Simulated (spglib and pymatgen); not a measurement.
```cif
data_Mn16O56Tm16
_chemical_formula_sum 'Tm16 Mn16 O56'
_space_group_name_H-M_alt 'Fd-3m :1'
_space_group_IT_number 227
_space_group_name_Hall 'F 4d 2 3 -1d'
_cell_length_a 9.80077
_cell_length_b 9.80077
_cell_length_c 9.80077
_cell_angle_alpha 90.000
_cell_angle_beta 90.000
_cell_angle_gamma 90.000
loop_
_atom_site_label
_atom_site_type_symbol
_atom_site_symmetry_multiplicity
_atom_site_Wyckoff_symbol
_atom_site_fract_x
_atom_site_fract_y
_atom_site_fract_z
_atom_site_occupancy
Tm1 Tm 16 d 0.62500 0.62500 0.62500 1
Mn1 Mn 16 c 0.12500 0.12500 0.12500 1
O1 O 48 f 0.00000 0.00000 0.20504 1
O2 O 8 b 0.50000 0.50000 0.50000 1
```

Task: Do the factor-group analysis of the Γ-point phonons.

Result: Point group m-3m, 22 atoms in the primitive cell, 66 modes. Γ = A1g + Eg + 2T1g + 4T2g + 3A2u + 3Eu + 8T1u + 4T2u. Acoustic: T1u. IR active: 7T1u. Raman active: A1g + Eg + 4T2g. Silent: 2T1g + 3A2u + 3Eu + 4T2u. (Labels as in phonopy's character tables, standard setting.)

Coordinates from mp-755041 of the Materials Project (computed, not measured). Worked out with spglib and pymatgen to 0.01 Å.
